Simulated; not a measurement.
Molecule: sum formula ReO₂F, net charge 0, triplet state. This is an excited triplet: at this geometry the singlet lies 0.31 eV lower at wB97M-V/def2-TZVPD. 
Geometry from a B3LYP-D3(BJ)/def2-TZVP optimisation:
SMILES: [F][Re](=[O])=[O]
```xyz
4

Re    -0.0344     0.0077    -0.0182
O     -1.2538    -1.1840    -0.0005
O     -0.2322     1.5175    -0.7856
F      1.6072    -0.3607     0.8502
```
Charge 0, spin multiplicity 3.

Total electronic energies in hartree. Valence correlation only, unless marked. Open shells are spin-unrestricted. No spin-orbit coupling. Frozen are the shells of the preceding noble gas and the d and f shells that filled before the atom's block. In def2 rows, elements after Kr have scalar-relativistic effective core potentials. 

The Hartree-Fock reference is unstable (checked in the largest basis), which strains HF and MP2. 

```json
[
 {"level": "HF/def2-QZVPP", "program": "unnamed code", "energy (Eh)": "-326.85734"},
 {"level": "PBE/def2-TZVPD", "program": "unnamed code", "energy (Eh)": "-328.59681"},
 {"level": "r2SCAN/def2-TZVPD", "program": "unnamed code", "energy (Eh)": "-328.71693"},
 {"level": "B3LYP-D4/def2-TZVPD", "program": "unnamed code + dftd4", "energy (Eh)": "-328.79981"},
 {"level": "PBE0/def2-TZVPD", "program": "unnamed code", "energy (Eh)": "-328.50180"},
 {"level": "wB97X/def2-TZVPD", "program": "unnamed code", "energy (Eh)": "-328.70588"},
 {"level": "MP2/def2-SVP", "program": "unnamed code", "energy (Eh)": "-327.24964"},
 {"level": "SCS-MP2/def2-SVP", "program": "unnamed code", "energy (Eh)": "-327.19664"}
]
```

Totals of different functionals don't rank their quality; only differences between species are comparable.
